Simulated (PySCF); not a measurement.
Gas-phase reaction: MoOF4 + 2 O2 → MoO3 + 2 F2O

Energies from PySCF, thermal terms from the rigid-rotor harmonic-oscillator model, ideal gas at 1 bar. S°(298 K) at PBE0/def2-TZVP differs from the NASA 1993 table for MoO3 (+7 J/mol/K); whether the harmonic model or the table's entry is off was not settled. † marks an energy on the PBE0/def2-TZVP geometry and frequencies; other levels use their own. Open shells (unrestricted): O2 (multiplicity 3); the rest are closed-shell singlets. Mo: scalar-relativistic def2 core potential, no spin-orbit coupling. The harmonic model lacks anharmonicity and excited electronic states, which grow with temperature; levels with a mode under 35 cm⁻¹ are left out. Strong static correlation: MoO3. Soft modes under 120 cm⁻¹ make the harmonic entropy rough for MoOF4.

```tsv
level	ΔE electronic, kJ	ΔH°(298 K), kJ	ΔS°(298 K), J/K	ΔG°(1000 K), kJ
HF/def2-TZVP†	1357	1353	30	1329
M06-2X/def2-TZVP†	1073	1069	30	1045
PBE/def2-SVP	1056	1051	31	1024
PBE/def2-TZVP†	991	987	30	963
PBE0/def2-QZVP†	1088	1085	30	1061
PBE0/def2-TZVP	1070	1067	30	1042
r2SCAN/def2-TZVP†	1087	1083	30	1059
ωB97M-V/def2-TZVP†	1060	1057	30	1032
```
ΔH° is lowest at PBE/def2-TZVP† and highest at HF/def2-TZVP†. No reference value is set beside these.
